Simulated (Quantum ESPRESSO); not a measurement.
Field gradients of BaS from a PBE PAW density (pw.x of a modified build of Quantum ESPRESSO, JTH datasets) with the all-electron reconstruction of Petrilli and co-workers. The input of pw.x:

```
&CONTROL
  calculation = 'scf'
  prefix = 'x'
  pseudo_dir = './pseudo'
  outdir = './out'
  tprnfor = .true.
/
&SYSTEM
  ibrav = 0
  nat = 2
  ntyp = 2
  ecutwfc = 40
  ecutrho = 160
  occupations = 'fixed'
  nbnd = 12
/
&ELECTRONS
  conv_thr = 1e-11
/
ATOMIC_SPECIES
Ba 137.327 Ba.GGA_PBE-JTH.UPF
S 32.060 S.GGA_PBE-JTH.UPF
CELL_PARAMETERS angstrom
    0.000000000000     3.193418250000     3.290188500000
    3.193418250000     0.000000000000     3.290188500000
    3.193418250000     3.193418250000     0.000000000000
ATOMIC_POSITIONS crystal
Ba     0.000000000000     0.000000000000     0.000000000000
S      0.500000000000     0.500000000000     0.500000000000
K_POINTS automatic
6 6 6 0 0 0
```
The cell was made here from a computed Materials Project entry: strained by +2 % along the cube axis and by -1 % across it, atoms relaxed (PBE without dispersion, pw.x of Quantum ESPRESSO, symmetry kept). The parent is BaS in Fm-3m; whether this form has been observed was not checked. Stability against distortions was not tested.

Vzz is the sum of three terms, each taken along its main axis: the smooth valence density, the ions (nucleus and frozen core) with the augmentation charges of all other spheres, and the all-electron minus smooth density in the atom's own sphere. The split hangs on the datasets.  Cores are frozen. Against all-electron runs on small test molecules, this scheme's |Vzz| missed by −3 % on S. Ba had no test against all-electron runs. Spin–orbit coupling is left out, a limit on Ba.

```json
[
 {"site": "Ba (atom 1)", "smooth valence density": "0.015", "ions and other spheres": "-0.012", "own sphere": "?", "Vzz (a.u.)": "?"},
 {"site": "S (atom 2)", "smooth valence density": "0.029", "ions and other spheres": "-0.021", "own sphere": "?", "Vzz (a.u.)": "?"}
]
```

### Question
Fill in the missing entries.

### Answer

- Ba (atom 1), own sphere: 0.375
- Ba (atom 1), Vzz (a.u.): 0.378
- S (atom 2), own sphere: 0.093
- S (atom 2), Vzz (a.u.): 0.102
